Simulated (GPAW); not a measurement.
**1T-MgBrI monolayer: simulated STM images**

Aim: Tersoff-Hamann images of 1T-MgBrI monolayer at several biases.

Program: GPAW 26.7.0. Level of theory: GPAW, PAW setups; layer in a repeated cell with vacuum, relaxation of atoms and in-plane cell, in the first sound run; inputs show where later runs differ. Results are calculated unless marked as measured.

## 1. Set-up

The cell holds 3 atoms: 1 I, 1 Mg and 1 Br. Its edges and angles: a = 4.040 Å, b = 4.040 Å, c = 18.510 Å, α = 90.0°, β = 90.0°, γ = 120.0°. Vacuum lies along c.

## 2. Relaxing the atoms

The atoms are relaxed first, since the surface dipole, and with it the work function, follows the positions of the outer layers.

The input, run.py:

```python
import json
import numpy as np
from ase import Atoms
from ase.filters import FrechetCellFilter
from ase.optimize import BFGS
from gpaw import GPAW, PW

slab = Atoms(
    ['I', 'Mg', 'Br'],
    positions=[
        [2.02000, 1.16625, 8.00000],
        [0.00000, 0.00000, 9.45575],
        [-0.00000, 2.33250, 10.50956]],
    cell=[[4.04, 0.0, 0.0], [-2.02, 3.49874, 0.0], [0.0, 0.0, 18.5096]],
    pbc=[True, True, True])

slab.calc = GPAW(mode=PW(600), xc='PBE', kpts={'size': (9, 9, 1), 'gamma': True},
                 occupations={'name': 'fermi-dirac', 'width': 0.05}, nbands='200%',
                 convergence={'density': 1e-05}, maxiter=200,
                 symmetry={'tolerance': 1e-3}, txt='slab.txt')
result = {}
# The in-plane cell is free; stress needs a cell that repeats along all three vectors
path = []
opt = BFGS(FrechetCellFilter(slab, mask=[1, 1, 0, 0, 0, 1]), maxstep=0.2)
opt.attach(lambda: path.append((slab.get_potential_energy(), slab.positions.tolist(), slab.get_forces().tolist())))
result['relaxed'] = bool(opt.run(fmax=0.02, steps=45))
result['path'] = path
result['cell'] = slab.cell.tolist()
print('in-plane lattice', slab.cell.cellpar().round(4)[[0, 1, 5]])
energy = slab.get_potential_energy()
fermi = slab.calc.get_fermi_level()
v = slab.calc.get_electrostatic_potential().mean((0, 1)) - fermi
n = slab.calc.get_pseudo_density().mean((0, 1))
L = slab.cell[2, 2]
z = np.arange(len(v)) * L / len(v)
low, high = slab.positions[:, 2].min(), slab.positions[:, 2].max()
below, above = np.interp([low - 5.8, high + 5.8], z, v)
slopes = [np.interp(x, z, np.gradient(v, z)) for x in (low - 5.8, high + 5.8)]
eps = np.array([[slab.calc.get_eigenvalues(k, s) for k in range(len(slab.calc.get_ibz_k_points()))]
                for s in range(slab.calc.get_number_of_spins())]) - fermi
top, bottom = eps[eps < 0].max(), eps[eps > 0].min()
dipole = slab.get_dipole_moment()[2]
print(f'energy {energy:.4f} eV, Fermi level {fermi:.4f} eV, dipole {dipole:.5f} e A')
print(f'potential 5.8 A off the faces, from the Fermi level: lower {below:.4f} eV, upper {above:.4f} eV')
print(f'slope of the potential there: lower {slopes[0]:.5f}, upper {slopes[1]:.5f} eV/A')
print(f'nearest levels on the mesh: {top:.4f} and {bottom:.4f} eV')
print('magnetic moment', round(slab.get_magnetic_moment(), 3))
result.update(energy=energy, fermi=fermi, dipole=dipole, below=below, above=above, slopes=slopes, edges=[top, bottom],
              z=z.tolist(), v=v.tolist(), n=n.tolist(), positions=slab.positions.tolist(),
              forces=slab.get_forces(apply_constraint=False).tolist(), moments=slab.get_magnetic_moments().tolist())
json.dump(result, open('result.json', 'w'))
```

Launch:

```sh
$ OMP_NUM_THREADS=1 OPENBLAS_NUM_THREADS=1 python run.py
```

The log of the run:

```text
Step          Energy          fmax
BFGS:    0       -7.845586        2.303721
BFGS:    1       -8.027816        1.941208
BFGS:    2       -8.448532        0.637531
BFGS:    3       -8.479833        0.337039
BFGS:    4       -8.488042        0.341278
BFGS:    5       -8.497041        0.376326
BFGS:    6       -8.513786        0.357893
BFGS:    7       -8.529694        0.240139
BFGS:    8       -8.539191        0.210746
BFGS:    9       -8.541966        0.169258
BFGS:   10       -8.542755        0.123730
BFGS:   11       -8.543652        0.065195
BFGS:   12       -8.544060        0.021230
BFGS:   13       -8.544130        0.005592
in-plane lattice [  4.0561   4.0561 120.    ]
energy -8.5441 eV, Fermi level -1.4158 eV, dipole -0.00633 e A
potential 5.8 A off the faces, from the Fermi level: lower 4.3845 eV, upper 4.4010 eV
slope of the potential there: lower -0.00441, upper -0.00439 eV/A
nearest levels on the mesh: -1.9041 and 1.6566 eV
magnetic moment 0.0
```

The job ended after 7.8 min (1 thread of Intel Xeon at 2.60GHz (Ice Lake), shared host; peak memory 0.4 GiB).

This step gave:

* dipole along the normal: -0.006332 e·Å
* levels nearest the Fermi level on the mesh: -1.904, 1.657 eV from the Fermi level

The electrostatic potential energy of an electron (without an applied field's), less the Fermi level, planar mean by z:

```csv
z (Å),"electrostatic potential energy of an electron (without an applied field's), less the Fermi level, planar mean (eV)"
0.0,4.39
0.5,4.39
1.0,4.39
1.5,4.39
2.0,4.38
2.5,4.38
3.0,4.38
3.5,4.38
4.0,4.37
4.5,4.37
5.0,4.35
5.5,4.29
6.0,4.00
6.5,2.73
7.0,-2.37
7.5,-14.0
8.0,-11.9
8.5,-3.16
9.0,-3.54
9.5,-5.84
10.0,-3.44
10.5,-7.72
11.0,-10.2
11.5,-0.719
12.0,3.32
12.5,4.19
13.0,4.37
13.5,4.41
14.0,4.41
14.5,4.41
15.0,4.41
15.5,4.41
16.0,4.40
16.5,4.40
17.0,4.40
17.5,4.40
18.0,4.40
```

The pseudo valence density, planar mean oscillates, so the rows of the table below give means over windows of 1.06 Å about each position, cut where the curve ends. Its maxima inside the range that stand out by 2 % of the span (Å: e/Å³): 7.2: 0.271, 8.3: 0.294, 9.3: 0.953, 10.6: 0.309. Its minima: 7.8: 0.145, 8.8: 0.189, 10.0: 0.237.

The pseudo valence density, planar mean by z; means over each step:

```csv
z (Å),"pseudo valence density, planar mean (e/Å³)"
3.71,2.8e-5
4.77,6.9e-4
5.83,0.0164
6.89,0.177
7.95,0.224
9.01,0.483
10.07,0.374
11.13,0.262
12.19,0.0505
13.25,0.00185
14.31,6.6e-5
```

The relaxation lowered the energy of the cell by 0.699 eV (energies extrapolated to zero smearing; the optimiser's log prints free energies). The largest force left on a free atom is 0.0056 eV/Å.

## 3. Plane waves, PBE

The work function is the vacuum plateau of the electrostatic potential less the Fermi level; a dipole layer lets the two faces have plateaus of their own.

This step: GPAW, PAW setups; slab in vacuum (GPAW 26.7.0).

The cell differs from the one that the last finished run ended in (c 18.510 → 19.170 Å).

The input, run.py:

```python
import json
import numpy as np
from ase import Atoms
from ase.dft.stm import STM
from gpaw import GPAW, PW

slab = Atoms(
    ['I', 'Mg', 'Br'],
    positions=[
        [2.02805, 1.17090, 8.00000],
        [-0.00000, 0.00000, 9.72909],
        [0.00000, 2.34180, 11.17007]],
    cell=[[4.05611, 0.0, 0.0], [-2.02805, 3.51269, 0.0], [0.0, 0.0, 19.1701]],
    pbc=[True, True, False])

slab.calc = GPAW(mode=PW(400), xc='PBE', kpts={'size': (9, 9, 1), 'gamma': True},
                 occupations={'name': 'fermi-dirac', 'width': 0.05}, nbands='200%',
                 convergence={'density': 1e-05}, maxiter=200,
                 poissonsolver={'dipolelayer': 'xy'},
                 symmetry={'tolerance': 1e-3}, txt='slab.txt')
result = {}
energy = slab.get_potential_energy()
fermi = slab.calc.get_fermi_level()
v = slab.calc.get_electrostatic_potential().mean((0, 1)) - fermi
n = slab.calc.get_pseudo_density().mean((0, 1))
L = slab.cell[2, 2]
z = np.arange(len(v)) * L / len(v)
low, high = slab.positions[:, 2].min(), slab.positions[:, 2].max()
below, above = np.interp([low - 5.8, high + 5.8], z, v)
slopes = [np.interp(x, z, np.gradient(v, z)) for x in (low - 5.8, high + 5.8)]
eps = np.array([[slab.calc.get_eigenvalues(k, s) for k in range(len(slab.calc.get_ibz_k_points()))]
                for s in range(slab.calc.get_number_of_spins())]) - fermi
top, bottom = eps[eps < 0].max(), eps[eps > 0].min()
dipole = slab.get_dipole_moment()[2]
print(f'energy {energy:.4f} eV, Fermi level {fermi:.4f} eV, dipole {dipole:.5f} e A')
print(f'potential 5.8 A off the faces, from the Fermi level: lower {below:.4f} eV, upper {above:.4f} eV')
print(f'slope of the potential there: lower {slopes[0]:.5f}, upper {slopes[1]:.5f} eV/A')
print(f'nearest levels on the mesh: {top:.4f} and {bottom:.4f} eV')
print('magnetic moment', round(slab.get_magnetic_moment(), 3))
result.update(energy=energy, fermi=fermi, dipole=dipole, below=below, above=above, slopes=slopes, edges=[top, bottom],
              z=z.tolist(), v=v.tolist(), n=n.tolist(), positions=slab.positions.tolist(),
              forces=slab.get_forces(apply_constraint=False).tolist(), moments=slab.get_magnetic_moments().tolist())

# Images need the states of the whole zone, up to time reversal
slab.calc = slab.calc.fixed_density(symmetry={'point_group': False}, txt='states.txt', nbands='320%',
                                    convergence={'bands': 'CBM+2.3'})
stm = STM(slab)
result['stm'] = []
for bias in [-1.5, 2.0]:
    height = high + 3.5
    current = stm.get_averaged_current(bias, height)
    x, y, h = stm.scan(bias, current)
    i, f = divmod(height / L * stm.ldos.shape[2], 1)
    I = abs((1 - f) * stm.ldos[:, :, int(i)] + f * stm.ldos[:, :, int(i) + 1])
    print(f'bias {bias} V: mean current at 3.5 A {current:.4e}, corrugation {np.ptp(h):.4f} A')
    result['stm'].append(dict(bias=bias, current=current, h=(h - high).tolist(), I=I.tolist()))
json.dump(result, open('result.json', 'w'))
```

The log of the run:

```text
energy -8.4874 eV, Fermi level -1.4449 eV, dipole -0.00469 e A
potential 5.8 A off the faces, from the Fermi level: lower 4.2893 eV, upper 4.3499 eV
slope of the potential there: lower -0.00002, upper 0.00002 eV/A
nearest levels on the mesh: -1.9791 and 1.5831 eV
magnetic moment 0.0
bias -1.5 V: mean current at 3.5 A 0.0000e+00, corrugation 0.0000 A
bias 2.0 V: mean current at 3.5 A 4.2161e-05, corrugation 0.0279 A
```

Elapsed: 75 s, on 1 thread; peak memory 0.42 GiB.

This step gave:

```yaml
dipole_along_the_normal: -0.004695 e·Å
levels_nearest_the_fermi_level_on_the_mesh: -1.979, 1.583 eV from the Fermi level
upper_work_function: 4.350 eV
lower_work_function: 4.289 eV
corrugation_2: 0.02793 Å
upper_ionisation_energy: 6.329 eV
```

Table of electrostatic potential energy of an electron (without an applied field's), less the Fermi level, planar mean by z:

z (Å), electrostatic potential energy of an electron (without an applied field's), less the Fermi level, planar mean (eV) and a bar from the least value:
```
      0.0        4.3 ##############################
      0.5        4.3 ##############################
      1.0        4.3 ##############################
      1.5        4.3 ##############################
      2.0        4.3 ##############################
      2.5        4.3 ##############################
      3.0        4.3 ##############################
      3.5        4.3 ##############################
      4.0        4.3 ##############################
      4.5        4.3 ##############################
      5.0        4.3 ##############################
      5.5        4.3 ##############################
      6.0        4.1 ##############################
      6.5        3.6 #############################
      7.0        1.4 ##########################
      7.5       -6.4 ##############
      8.0      -16.1 
      8.5       -7.7 ############
      9.0       -2.5 ####################
      9.5       -5.0 ################
     10.0       -5.0 ################
     10.5       -4.0 ##################
     11.0      -10.6 ########
     11.5       -6.7 ##############
     12.0        1.4 ##########################
     12.5        3.7 #############################
     13.0        4.2 ##############################
     13.5        4.3 ##############################
     14.0        4.3 ##############################
     14.5        4.3 ##############################
     15.0        4.3 ##############################
     15.5        4.3 ##############################
     16.0        4.3 ##############################
     16.5        4.3 ##############################
     17.0        4.3 ##############################
     17.5        4.3 ##############################
     18.0        4.3 ##############################
     18.5        4.3 ##############################
     19.0        4.3 ##############################
```

The pseudo valence density, planar mean oscillates, so the rows of the table below give means over windows of 1.07 Å about each position, cut where the curve ends. Its maxima inside the range that stand out by 2 % of the span (Å: e/Å³): 7.5: 0.267, 8.5: 0.301, 9.8: 0.963, 10.9: 0.311. Its minima: 8.1: 0.153, 9.2: 0.198, 10.4: 0.245.

The pseudo valence density, planar mean by z; means over each step:

```csv
z (Å),"pseudo valence density, planar mean (e/Å³)"
3.74,1.3e-5
4.81,3.2e-4
5.88,0.00798
6.95,0.128
8.02,0.219
9.09,0.352
10.16,0.496
11.23,0.282
12.30,0.0859
13.37,0.00348
14.44,1.2e-4
15.51,4.2e-6
```

Tip height over the top atom over a1 and a2. Sample bias 2 V, constant current at the mean current 3.5 Å over the top atom.

Ten even steps from '0' (3.480 Å) to '9' (3.508 Å):
```
01234678999987643210
12356789999987653211
23567889999887653222
34678899999887643333
56788999999887654444
67889999999887655555
78999999999987766667
89999999999988777778
99999999999988777788
99999999999988888889
99988889999988888899
88888888888888888888
77777777888887788888
66666667778887888777
54554556778888887765
33333456778888877654
22223456778888776543
11123456788988765432
00123457889988754321
00123567899987653210
```
Columns: a1 from 0 to 0.95; rows upwards: a2 from 0 to 0.95.

Local density of states summed over the bias window over a1 and a2. Sample bias 2 V, constant height 3.5 Å over the top atom.

Ten even steps from '_' (4.08 × 1e-5 arbitrary) to '@' (4.27 × 1e-5 arbitrary):
```
____..--==**##%%@@@@@@@@%%##**==--..____
....--==**##%%@@@@@@@@@@%%##**==--....__
::--==**##%%%%@@@@@@@@%%%%##**==--::....
--==**####%%@@@@@@@@@@%%####**==--::::::
==**##%%%%@@@@@@@@@@@@%%%%##**==========
**##%%%%@@@@@@@@@@@@@@%%%%##**++++++++++
##%%@@@@@@@@@@@@@@@@@@@@%%##************
%%@@@@@@@@@@@@@@@@@@@@@@%%####******####
@@@@@@@@@@@@@@@@@@@@@@@@%%%%########%%%%
@@@@@@@@@@@@@@@@@@@@@@@@%%%%%%##%%%%%%@@
@@@@@@%%%%%%%%@@@@@@@@@@%%%%%%%%%%%%@@@@
%%%%%%%%##%%%%%%%%%%%%%%%%%%%%%%%%%%%%%%
##################%%%%%%%%####%%%%%%%%##
****************####%%%%%%##%%%%%%####**
============++****####%%%%%%%%####****++
----------==++****##%%%%%%%%%%##****++==
::....::::==++****##%%%%%%%%##****++==::
..__....::==++**##%%%%@@%%%%##**++==::..
______..::==++**##%%@@@@%%##**++==::..__
____..::--==**##%%@@@@@@%%##**==--::..__
```
Columns: a1 from 0 to 0.95; rows upwards: a2 from 0 to 0.95.

The layer is gapped, so the Fermi level lies somewhere inside the gap, set by smearing and numerics, and these work functions are no property of the material; the band edges below the vacuum level are. The potential is flat to 2.2e-5 eV/Å where it is read, so the vacuum is wide enough. At -1.5 V the search found no usable constant-current contour near the set height, since the window lies inside the gap and carries no current, so the printed corrugation is no image; it is left out.

## 4. Summary of results

| Item | Value |
| --- | --- |
| work function, upper and lower face (Fermi level placed in the gap by the smearing) | 4.350 and 4.289 eV |
| ionisation energy from the upper face (highest filled level on the mesh) | 6.33 eV |
| electron affinity from the upper face (lowest empty Kohn-Sham level on the mesh) | 2.77 eV |
| dipole along the normal | -0.00469 e Å |
| corrugation at 2 V | 0.0279 Å |

What this shows: In GPAW's constant-current maps the tip height varies by under 0.05 Å at every bias shown (0.028 Å at most), which is near the numerical ripple of the maps: an s-wave tip would see an almost flat surface. Negative sample bias images filled states, positive bias empty ones. The two faces differ by 0.061 eV, the step that the slab's dipole makes (e p/(ε0 A) gives 0.060 eV), so the dipole layer is needed. The levels nearest the Fermi level on the mesh lie 3.56 eV apart, so the slab is gapped there: the smearing puts the Fermi level inside the gap, and from either face the ionisation energy is the work function plus 2.0 eV. Both are Kohn-Sham levels on the mesh, and semilocal gaps are too small, so the affinity tends to come out too large and the ionisation energy too small. The images are of Tersoff-Hamann type: an s-wave tip, no tip-sample forces, heights closer than in a microscope. With elements this heavy, spin-orbit coupling can move band edges by tenths of an eV. Biases count from a Fermi level whose place in the gap is arbitrary, so only their reach past the band edges has a meaning. The layer's cell and atoms come from the relaxation; spin-orbit coupling and temperature are left out.

[Logs are printed without paths, hosts, clocks, repeated set-up lines and the standing remarks that a program may print on its own settings, such as how far it seeks lower states.]

[Hosts, paths, dates, database ids (printed as entryN), source tags and the programs' standing remarks are cut or masked in the printed files.]
